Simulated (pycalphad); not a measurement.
All values are pycalphad results on the COST 507 light-alloy database (1999) (1 atm), not direct measurements. The database dates from 1999; later assessments differ in places, in temperatures and in the compounds included. Phase fractions are per mole of atoms.

Question: Give the equilibrium state of Al-1.19Sn-0.24Zn (at.%) at 520 K.

Answer: 
```
T = 520.00 K, P = 101325 Pa, N = 1 mol of atoms
G = -16628 J/mol, H = 5871 J/mol, S = 43.27 J/(mol K)  (SER reference)
chemical potentials (J/mol): Al -16431, Sn -28849, Zn -37086
phase             fraction      x(Al)      x(Sn)      x(Zn)
FCC_A1              0.9878     0.9976   5.58e-05     0.0024
LIQUID              0.0122     0.0243     0.9694     0.0064
```

Question: Give the equilibrium state of Al-1.19Sn-0.24Zn (at.%) at 380 K.

Answer: fcc, fraction 0.988, with <0.01 Sn, 0.24 Zn at.%; bct (Sn), fraction 0.012, with 99.81 Sn, 0.04 Zn at.%.

FCC_A1 is fcc.
